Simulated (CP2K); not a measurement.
# CP2K run on CaC2 (P1, 3 atoms in the cell): self-consistent single point

Computed with PBEsol, GPW, DZVP-MOLOPT-SR-GTH basis, GTH-PBE potentials (GTH_POTENTIALS) (CP2K).

Input:

```
&GLOBAL
  PROJECT bulk
  RUN_TYPE ENERGY_FORCE
  PRINT_LEVEL LOW
&END GLOBAL
&FORCE_EVAL
  METHOD Quickstep
  STRESS_TENSOR ANALYTICAL
  &DFT
    BASIS_SET_FILE_NAME BASIS_MOLOPT
    POTENTIAL_FILE_NAME GTH_POTENTIALS
    &QS
      METHOD GPW
      EPS_DEFAULT 1E-10
    &END QS
    &MGRID
      CUTOFF 500
      REL_CUTOFF 50
      NGRIDS 5
    &END MGRID
    &SCF
      SCF_GUESS ATOMIC
      EPS_SCF 1E-7
      MAX_SCF 100
      ADDED_MOS 4
      &DIAGONALIZATION
        ALGORITHM STANDARD
      &END DIAGONALIZATION
      &MIXING
        METHOD BROYDEN_MIXING
        ALPHA 0.4
        NBUFFER 8
        BETA 1.5
      &END MIXING
    &END SCF
    &KPOINTS
      SCHEME MONKHORST-PACK 8 8 8
    &END KPOINTS
    &XC
      &XC_FUNCTIONAL
        &PBE
          PARAMETRIZATION PBESOL
        &END PBE
      &END XC_FUNCTIONAL
    &END XC
    &PRINT
      &MO
        EIGENVALUES T
        OCCUPATION_NUMBERS T
        NDIGITS 8
        FILENAME mo
        &EACH
          QS_SCF 0
        &END EACH
        ADD_LAST NUMERIC
      &END MO
      &MULLIKEN OFF
      &END MULLIKEN
    &END PRINT
  &END DFT
  &SUBSYS
    &CELL
      A 3.53789600 0.00000000 0.00000000
      B 0.19127400 3.53272100 0.00000000
      C 0.19127300 0.18119700 3.52807200
      PERIODIC XYZ
    &END CELL
    &COORD
      Ca       0.02575893    -0.00856696     0.03803614
      C        2.31625257     2.16969151     2.13688971
      C        1.57843150     1.55279345     1.35314615
    &END COORD
    &KIND Ca
      BASIS_SET DZVP-MOLOPT-SR-GTH-q10
      POTENTIAL GTH-PBE-q10
    &END KIND
    &KIND C
      BASIS_SET DZVP-MOLOPT-SR-GTH-q4
      POTENTIAL GTH-PBE-q4
    &END KIND
  &END SUBSYS
  &PRINT
    &FORCES ON
    &END FORCES
    &STRESS_TENSOR ON
    &END STRESS_TENSOR
  &END PRINT
&END FORCE_EVAL
```

Output, abridged:

```
 GLOBAL| Method name                                                        CP2K
 GLOBAL| Project name                                                       bulk
 GLOBAL| Run type                                                   ENERGY_FORCE

 TOTAL NUMBERS AND MAXIMUM NUMBERS

  Total number of            - Atomic kinds:                                   2
                             - Atoms:                                          3
                             - Shell sets:                                     3
                             - Shells:                                        16
                             - Primitive Cartesian functions:                 16
                             - Cartesian basis functions:                     43
                             - Spherical basis functions:                     40

  Maximum angular momentum of- Orbital basis functions:                        2
                             - Local part of the GTH pseudopotential:          2
                             - Non-local part of the GTH pseudopotential:      3

 SCF PARAMETERS         Density guess:                                    ATOMIC
                        max_scf:                                             100
                        max_diis:                                              4
                        eps_scf:                                        1.00E-07
                        eps_diis:                                       1.00E-01
                        eps_eigval:                                     1.00E-05
                        level_shift [a.u.]:                             0.000000
                        added MOs                                         4    0
                        Mixing method:                            BROYDEN_MIXING
                                                charge density mixing in g-space
                        No outer SCF

 Extrapolation method: initial_guess

 Number of electrons:                                                         18
 Number of occupied orbitals:                                                  9
 Number of molecular orbitals:                                                13

 Number of orbital functions:                                                 40
 Number of independent orbital functions:                                     40

 SCF WAVEFUNCTION OPTIMIZATION

  Step     Update method      Time    Convergence         Total energy    Change
     1 NoMix/Diag. 0.40E+00      -     1.86917076       -47.9638693549 -4.80E+01
     2 Broy./Diag. 0.40E+00      -     0.02114157       -47.3906031039  5.73E-01
     3 Broy./Diag. 0.40E+00      -     0.03788281       -47.7585227595 -3.68E-01
     4 Broy./Diag. 0.40E+00      -     0.00564734       -47.9644752773 -2.06E-01
     5 Broy./Diag. 0.40E+00      -     0.00209705       -47.9528973153  1.16E-02
     6 Broy./Diag. 0.40E+00      -     0.00143952       -47.9630853651 -1.02E-02
     7 Broy./Diag. 0.40E+00      -     0.00062871       -47.9633161898 -2.31E-04
   [... 5 lines left out ...]
    13 Broy./Diag. 0.40E+00      -     0.00000338       -47.9628106659 -4.84E-05
    14 Broy./Diag. 0.40E+00      -     0.00000171       -47.9628216809 -1.10E-05
    15 Broy./Diag. 0.40E+00      -     0.00000016       -47.9628255224 -3.84E-06
    16 Broy./Diag. 0.40E+00      -     0.00000018       -47.9628269547 -1.43E-06
    17 Broy./Diag. 0.40E+00      -     0.00000002       -47.9628274159 -4.61E-07

  *** SCF run converged in    17 steps ***

  Electronic density on regular grids:        -17.9999999994        0.0000000006
  Core density on regular grids:               17.9999999989       -0.0000000011
  Total charge density on r-space grids:       -0.0000000005
  Total charge density g-space grids:          -0.0000000005

  Overlap energy of the core charge distribution:               0.00000661095269
  Self energy of the core charge distribution:                -99.00201374426841
  Core Hamiltonian energy:                                     25.02902086708018
  Hartree energy:                                              34.47824014216290
  Exchange-correlation energy:                                 -8.46808129182461

  Total energy:                                               -47.96282741589724

 ENERGY| Total FORCE_EVAL ( QS ) energy [hartree]            -47.962827166916092

 FORCES| Atomic forces [hartree/bohr]
 FORCES|   Atom     x               y               z               |f|
 FORCES|      1 -2.40053552E-03 -1.86687085E-03 -2.13830782E-03   3.71754460E-03
 FORCES|      2  3.30404583E-02  3.07372828E-02  2.77909469E-02   5.29980109E-02
 FORCES|      3 -3.06787607E-02 -2.88776491E-02 -2.56687886E-02   4.93355013E-02
 FORCES| Sum    -3.88379604E-05 -7.23718333E-06 -1.61495298E-05
 FORCES| Total atomic force                                       4.26798700E-05

 STRESS| Analytical stress tensor [bar]
 STRESS|                        x                   y                   z
 STRESS|      x        4.03122868079E+03   3.01690657825E+04   3.21162612294E+04
 STRESS|      y        3.01690657825E+04  -2.62853205240E+04   2.91564590863E+04
 STRESS|      z        3.21162612294E+04   2.91564590863E+04   3.30781436544E+04
 STRESS| 1/3 Trace                                             3.60801727038E+03
```

The run converged in 17 iterations.

The starting cell comes from a database of computed structures (which also holds hypothetical and non-ambient phases and stackings), without a prior relaxation at this level. Its atoms were displaced at random from the sites of space group no. 166. Values carry the incompleteness of an atom-centred basis. The potentials were made for another functional than the one used. Forces in this geometry exceed 1 eV/Å.

Cost on one core of a shared machine: roughly 70 s.
